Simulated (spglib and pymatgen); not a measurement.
Simulated powder pattern, Co Kα, λ = 1.79026 Å (kinematic, ideal powder, no thermal factors, no anomalous dispersion; the 14 strongest lines at most, above 1 %, up to 2θ = 90°):

```tsv
2θ (°)	I/Imax (%)
21.87	79
25.31	67
30.75	31
33.69	73
35.77	90
38.06	100
44.32	60
46.52	86
55.15	45
57.76	22
67.70	22
69.38	22
77.20	37
81.98	22
```

Question: Which structure gives this pattern?
A) CsCrF4, P-62m (No. 189), a = b = 9.8403 Å, c = 3.9642 Å, α = β = 90.00°, γ = 120.00°
B) CsAlF4, P-62m (No. 189), a = b = 9.4362 Å, c = 3.7067 Å, α = β = 90.00°, γ = 120.00°
C) CsAlTe3, P2₁/c (No. 14), a = 8.2966 Å, b = 14.1270 Å, c = 7.2821 Å, α = γ = 90.00°, β = 103.92°
D) CsAlBr4, Pnma (No. 62), a = 12.2504 Å, b = 7.5738 Å, c = 10.0045 Å, α = β = γ = 90.00°

Answer: B, CsAlF4, P-62m (No. 189), a = b = 9.4362 Å, c = 3.7067 Å, α = β = 90.00°, γ = 120.00°

Other candidates: CsCrF4, DFT-relaxed, Materials Project mp-27149; CsAlBr4, DFT-relaxed, Materials Project mp-29103; CsAlTe3, DFT-relaxed, Materials Project mp-1189272.

The structure is the DFT-relaxed one (GGA, GGA+U or r2SCAN) of Materials Project entry mp-554899. By spglib and pymatgen, symprec 0.01 Å.
